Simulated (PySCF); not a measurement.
PySCF input for (Z)-1-bromo-1,2-difluoroprop-1-ene (C3H3BrF2), SMILES C/C(F)=C(\F)Br, HF/def2-TZVP. The structure is a stationary point at B3LYP-D3(BJ)/def2-SVP.

```python
import numpy as np
from pyscf import gto, scf, dft, lo
from pyscf.data import radii
from pyscf.prop.polarizability import rks as pol

mol = gto.M(
    atom='''
    C    -0.17796453   -2.80127546    0.00000000
    C     0.28731389   -1.38855696    0.00000000
    F     1.61830272   -1.23018465    0.00000000
    C    -0.49573055   -0.30246230   -0.00000000
    F    -1.82463346   -0.41298509    0.00000000
    Br    0.14394127    1.46423947   -0.00000000
    H     0.20559765   -3.32822510   -0.88956919
    H     0.20559764   -3.32822510    0.88956918
    H    -1.27387588   -2.84963533   -0.00000000
    ''',
    basis='def2-TZVP',
    charge=0,
    spin=0,
    symmetry=True,
    max_memory=1600,
    verbose=4,
)
mf = scf.RHF(mol).density_fit(auxbasis='def2-universal-jkfit')
mf.conv_tol = 1e-10
mf.max_cycle = 100
mf.kernel()
mf.analyze()

# [left out here: the lines that compute and print the populations, bond orders and multipoles]
```

Output:

```
[...]
MO #173 (A' #115), energy= 4.33854964898709 occ= 0
MO #174 (A' #116), energy= 4.34442949044415 occ= 0
MO #175 (A" #59), energy= 4.37662444074979 occ= 0
MO #176 (A" #60), energy= 4.43535542473855 occ= 0
MO #177 (A' #117), energy= 4.4828038564016 occ= 0
MO #178 (A' #118), energy= 4.57849948803113 occ= 0
MO #179 (A" #61), energy= 4.59838886301286 occ= 0
MO #180 (A' #119), energy= 4.62674782377981 occ= 0
MO #181 (A" #62), energy= 4.66870826362843 occ= 0
MO #182 (A' #120), energy= 4.71167055360079 occ= 0
MO #183 (A" #63), energy= 4.80767487360296 occ= 0
MO #184 (A' #121), energy= 4.82550903536528 occ= 0
MO #185 (A' #122), energy= 4.85078444914866 occ= 0
MO #186 (A' #123), energy= 4.95361533473351 occ= 0
MO #187 (A' #124), energy= 5.08894308392549 occ= 0
MO #188 (A' #125), energy= 5.17900643939705 occ= 0
MO #189 (A' #126), energy= 5.26877365939356 occ= 0
MO #190 (A' #127), energy= 5.70160452024464 occ= 0
MO #191 (A' #128), energy= 5.77148584017959 occ= 0
MO #192 (A" #64), energy= 7.37149632269068 occ= 0
MO #193 (A' #129), energy= 7.37608441524001 occ= 0
MO #194 (A" #65), energy= 7.38354584874459 occ= 0
MO #195 (A' #130), energy= 7.39179276648038 occ= 0
MO #196 (A" #66), energy= 7.47085698589364 occ= 0
MO #197 (A" #67), energy= 7.49223766864889 occ= 0
MO #198 (A' #131), energy= 7.50558504320827 occ= 0
MO #199 (A' #132), energy= 7.54531330598306 occ= 0
MO #200 (A" #68), energy= 7.74457578419618 occ= 0
MO #201 (A" #69), energy= 7.7604697659977 occ= 0
MO #202 (A' #133), energy= 7.78922681994977 occ= 0
MO #203 (A' #134), energy= 7.85590283615056 occ= 0
MO #204 (A' #135), energy= 7.96801308506819 occ= 0
MO #205 (A' #136), energy= 8.13234455844379 occ= 0
MO #206 (A' #137), energy= 8.2996484780709 occ= 0
MO #207 (A" #70), energy= 8.92674751619334 occ= 0
MO #208 (A" #71), energy= 8.96041792949835 occ= 0
MO #209 (A' #138), energy= 9.01085175126916 occ= 0
MO #210 (A' #139), energy= 9.11676344424249 occ= 0
MO #211 (A" #72), energy= 9.35072996096709 occ= 0
MO #212 (A" #73), energy= 9.36410569291859 occ= 0
MO #213 (A' #140), energy= 9.48754966832684 occ= 0
MO #214 (A' #141), energy= 9.52878762635937 occ= 0
MO #215 (A' #142), energy= 9.58522378442735 occ= 0
MO #216 (A' #143), energy= 9.61843741961798 occ= 0
MO #217 (A' #144), energy= 23.3407090535009 occ= 0
MO #218 (A' #145), energy= 23.4477115524491 occ= 0
MO #219 (A' #146), energy= 24.0246275463813 occ= 0
MO #220 (A' #147), energy= 58.9730686974689 occ= 0
MO #221 (A' #148), energy= 59.1056413281735 occ= 0
 ** Mulliken pop on meta-lowdin orthogonal AOs  **
 ** Mulliken pop  **
pop of  0 C 1s            1.99999
pop of  0 C 2s            1.01794
pop of  0 C 3s            0.00281
pop of  0 C 4s            0.00164
pop of  0 C 5s            0.00006
pop of  0 C 2px           1.11952
pop of  0 C 2py           1.00635
pop of  0 C 2pz           1.12093
pop of  0 C 3px           0.00398
pop of  0 C 3py           0.00437
pop of  0 C 3pz           0.00204
pop of  0 C 4px           0.00077
pop of  0 C 4py           0.00065
pop of  0 C 4pz           0.00069
pop of  0 C 3dxy          0.00143
pop of  0 C 3dyz          0.00132
pop of  0 C 3dz^2         0.00243
pop of  0 C 3dxz          0.00146
pop of  0 C 3dx2-y2       0.00325
pop of  0 C 4dxy          0.00047
pop of  0 C 4dyz          0.00025
pop of  0 C 4dz^2         0.00012
pop of  0 C 4dxz          0.00005
pop of  0 C 4dx2-y2       0.00034
pop of  0 C 4f-3          0.00019
pop of  0 C 4f-2          0.00013
pop of  0 C 4f-1          0.00095
pop of  0 C 4f+0          0.00003
pop of  0 C 4f+1          0.00061
pop of  0 C 4f+2          0.00004
pop of  0 C 4f+3          0.00085
pop of  1 C 1s            1.99999
pop of  1 C 2s            0.91273
pop of  1 C 3s            0.00642
pop of  1 C 4s            0.00048
pop of  1 C 5s            0.00026
pop of  1 C 2px           0.69391
pop of  1 C 2py           1.03414
pop of  1 C 2pz           0.99402
pop of  1 C 3px           0.00933
pop of  1 C 3py           0.00560
pop of  1 C 3pz           0.00350
pop of  1 C 4px           0.00042
pop of  1 C 4py           0.00069
pop of  1 C 4pz           0.00045
pop of  1 C 3dxy          0.00524
pop of  1 C 3dyz          0.00274
pop of  1 C 3dz^2         0.00214
pop of  1 C 3dxz          0.00538
pop of  1 C 3dx2-y2       0.00248
pop of  1 C 4dxy          0.00040
pop of  1 C 4dyz          0.00010
pop of  1 C 4dz^2         0.00013
pop of  1 C 4dxz          0.00012
pop of  1 C 4dx2-y2       0.00119
pop of  1 C 4f-3          0.00066
pop of  1 C 4f-2          0.00006
pop of  1 C 4f-1          0.00061
pop of  1 C 4f+0          0.00060
pop of  1 C 4f+1          0.00048
pop of  1 C 4f+2          0.00022
pop of  1 C 4f+3          0.00118
pop of  2 F 1s            1.99999
pop of  2 F 2s            1.82676
pop of  2 F 3s            0.00349
pop of  2 F 4s            0.00070
pop of  2 F 5s            0.00001
pop of  2 F 2px           1.55262
pop of  2 F 2py           1.96292
pop of  2 F 2pz           1.94303
pop of  2 F 3px           0.00118
pop of  2 F 3py           0.00448
pop of  2 F 3pz           0.00231
pop of  2 F 4px           0.00097
pop of  2 F 4py           0.00092
pop of  2 F 4pz           0.00108
pop of  2 F 3dxy          0.00142
pop of  2 F 3dyz          0.00006
pop of  2 F 3dz^2         0.00136
pop of  2 F 3dxz          0.00145
pop of  2 F 3dx2-y2       0.00381
pop of  2 F 4dxy          0.00018
pop of  2 F 4dyz          0.00002
pop of  2 F 4dz^2         0.00013
pop of  2 F 4dxz          0.00011
pop of  2 F 4dx2-y2       0.00033
pop of  2 F 4f-3          0.00007
pop of  2 F 4f-2          0.00001
pop of  2 F 4f-1          0.00001
pop of  2 F 4f+0          0.00003
pop of  2 F 4f+1          0.00009
pop of  2 F 4f+2          0.00005
pop of  2 F 4f+3          0.00013
pop of  3 C 1s            1.99999
pop of  3 C 2s            0.94188
pop of  3 C 3s            0.00672
pop of  3 C 4s            0.00190
pop of  3 C 5s            0.00029
pop of  3 C 2px           0.71050
pop of  3 C 2py           0.95264
pop of  3 C 2pz           1.12369
pop of  3 C 3px           0.00956
pop of  3 C 3py           0.00507
pop of  3 C 3pz           0.00251
pop of  3 C 4px           0.00092
pop of  3 C 4py           0.00288
pop of  3 C 4pz           0.00068
pop of  3 C 3dxy          0.00693
pop of  3 C 3dyz          0.00329
pop of  3 C 3dz^2         0.00268
pop of  3 C 3dxz          0.00566
pop of  3 C 3dx2-y2       0.00399
pop of  3 C 4dxy          0.00027
pop of  3 C 4dyz          0.00010
pop of  3 C 4dz^2         0.00013
pop of  3 C 4dxz          0.00012
pop of  3 C 4dx2-y2       0.00106
pop of  3 C 4f-3          0.00085
pop of  3 C 4f-2          0.00001
pop of  3 C 4f-1          0.00079
pop of  3 C 4f+0          0.00078
pop of  3 C 4f+1          0.00055
pop of  3 C 4f+2          0.00028
pop of  3 C 4f+3          0.00130
pop of  4 F 1s            1.99999
pop of  4 F 2s            1.82490
pop of  4 F 3s            0.00366
pop of  4 F 4s            0.00074
pop of  4 F 5s            0.00002
pop of  4 F 2px           1.54178
pop of  4 F 2py           1.95420
pop of  4 F 2pz           1.94910
pop of  4 F 3px           0.00127
pop of  4 F 3py           0.00403
pop of  4 F 3pz           0.00254
pop of  4 F 4px           0.00103
pop of  4 F 4py           0.00092
pop of  4 F 4pz           0.00112
pop of  4 F 3dxy          0.00149
pop of  4 F 3dyz          0.00004
pop of  4 F 3dz^2         0.00144
pop of  4 F 3dxz          0.00146
pop of  4 F 3dx2-y2       0.00404
pop of  4 F 4dxy          0.00020
pop of  4 F 4dyz          0.00001
pop of  4 F 4dz^2         0.00014
pop of  4 F 4dxz          0.00012
pop of  4 F 4dx2-y2       0.00036
pop of  4 F 4f-3          0.00007
pop of  4 F 4f-2          0.00000
pop of  4 F 4f-1          0.00001
pop of  4 F 4f+0          0.00003
pop of  4 F 4f+1          0.00009
pop of  4 F 4f+2          0.00005
pop of  4 F 4f+3          0.00015
pop of  5 Br 1s           1.99997
pop of  5 Br 2s           1.99949
pop of  5 Br 3s           1.99754
pop of  5 Br 4s           1.90209
pop of  5 Br 5s           0.00324
pop of  5 Br 6s           0.00187
pop of  5 Br 2px          1.99999
pop of  5 Br 2py          1.99999
pop of  5 Br 2pz          1.99999
pop of  5 Br 3px          1.99992
pop of  5 Br 3py          1.99982
pop of  5 Br 3pz          1.99993
pop of  5 Br 4px          1.87444
pop of  5 Br 4py          1.22325
pop of  5 Br 4pz          1.95915
pop of  5 Br 5px          0.00263
pop of  5 Br 5py          0.00472
pop of  5 Br 5pz          0.00197
pop of  5 Br 6px          0.00034
pop of  5 Br 6py          0.00018
pop of  5 Br 6pz          0.00035
pop of  5 Br 3dxy         1.99996
pop of  5 Br 3dyz         1.99997
pop of  5 Br 3dz^2        1.99996
pop of  5 Br 3dxz         1.99997
pop of  5 Br 3dx2-y2      1.99996
pop of  5 Br 4dxy         0.00394
pop of  5 Br 4dyz         0.00277
pop of  5 Br 4dz^2        0.00265
pop of  5 Br 4dxz         0.00016
pop of  5 Br 4dx2-y2      0.00571
pop of  5 Br 5dxy         0.00070
pop of  5 Br 5dyz         0.00009
pop of  5 Br 5dz^2        0.00008
pop of  5 Br 5dxz         0.00008
pop of  5 Br 5dx2-y2      0.00043
pop of  5 Br 6dxy         0.00004
pop of  5 Br 6dyz         0.00001
pop of  5 Br 6dz^2        0.00001
pop of  5 Br 6dxz         0.00000
pop of  5 Br 6dx2-y2      0.00003
pop of  5 Br 4f-3         0.00042
pop of  5 Br 4f-2         0.00009
pop of  5 Br 4f-1         0.00033
pop of  5 Br 4f+0         0.00015
pop of  5 Br 4f+1         0.00006
pop of  5 Br 4f+2         0.00020
pop of  5 Br 4f+3         0.00066
pop of  6 H 1s            0.87356
pop of  6 H 2s            0.00514
pop of  6 H 3s            0.00204
pop of  6 H 2px           0.00015
pop of  6 H 2py           0.00042
pop of  6 H 2pz           0.00080
pop of  7 H 1s            0.87356
pop of  7 H 2s            0.00514
pop of  7 H 3s            0.00204
pop of  7 H 2px           0.00015
pop of  7 H 2py           0.00042
pop of  7 H 2pz           0.00080
pop of  8 H 1s            0.86362
pop of  8 H 2s            0.00529
pop of  8 H 3s            0.00207
pop of  8 H 2px           0.00138
pop of  8 H 2py           0.00006
pop of  8 H 2pz           0.00001
 [note: PySCF takes these on meta-Lowdin orbitals]
 ** Mulliken atomic charges  **
charge of    0C =     -0.29567
charge of    1C =      0.31432
charge of    2F =     -0.30972
charge of    3C =      0.21201
charge of    4F =     -0.29500
charge of    5Br =      0.01071
charge of    6H =      0.11789
charge of    7H =      0.11789
charge of    8H =      0.12757
Dipole moment(X, Y, Z, Debye): -0.31075, -1.85468, -0.00000
Mulliken charges [-0.291   0.2365 -0.2601  0.1588 -0.2417 -0.0125  0.1311  0.1311  0.1477] spin [0. 0. 0. 0. 0. 0. 0. 0. 0.]
lowdin charges [-0.2347 -0.3019  0.1486 -0.5306  0.1472  0.3735  0.1311  0.1311  0.1356] spin [0. 0. 0. 0. 0. 0. 0. 0. 0.]
meta_lowdin charges [-0.2957  0.3143 -0.3097  0.212  -0.295   0.0107  0.1179  0.1179  0.1276] spin [0. 0. 0. 0. 0. 0. 0. 0. 0.]
IAO charges [-0.3834  0.3174 -0.3166  0.1799 -0.3037  0.0556  0.1471  0.1471  0.1567] spin [0. 0. 0. 0. 0. 0. 0. 0. 0.]
bond order C1-C2: Mayer 0.977, Wiberg (Lowdin) 1.266
bond order C2-F3: Mayer 0.960, Wiberg (Lowdin) 1.661
bond order C1-C4: Mayer -0.016, Wiberg (Lowdin) 0.206
bond order C2-C4: Mayer 1.869, Wiberg (Lowdin) 1.941
bond order F3-C4: Mayer 0.000, Wiberg (Lowdin) 0.148
bond order C2-F5: Mayer -0.003, Wiberg (Lowdin) 0.145
bond order C4-F5: Mayer 0.966, Wiberg (Lowdin) 1.703
bond order C2-Br6: Mayer -0.008, Wiberg (Lowdin) 0.206
bond order C4-Br6: Mayer 1.148, Wiberg (Lowdin) 1.623
bond order C1-H7: Mayer 0.968, Wiberg (Lowdin) 0.890
bond order C1-H8: Mayer 0.968, Wiberg (Lowdin) 0.890
bond order C1-H9: Mayer 0.978, Wiberg (Lowdin) 0.890
dipole / D [-0.3107 -1.8547 -0.    ] traceless quadrupole (Buckingham) / D A [[-7.7684  2.664  -0.    ]
 [ 2.664   9.2662  0.    ]
 [-0.      0.     -1.4979]]
ESP charges [-0.4545  0.4576 -0.2474 -0.1162 -0.096   0.0038  0.1517  0.1517  0.1493]
Isotropic polarizability 55.236628278
Polarizability anisotropy 36.4077153199
```

Self-consistency was reached.

Cost: around 40 core-seconds (rough).
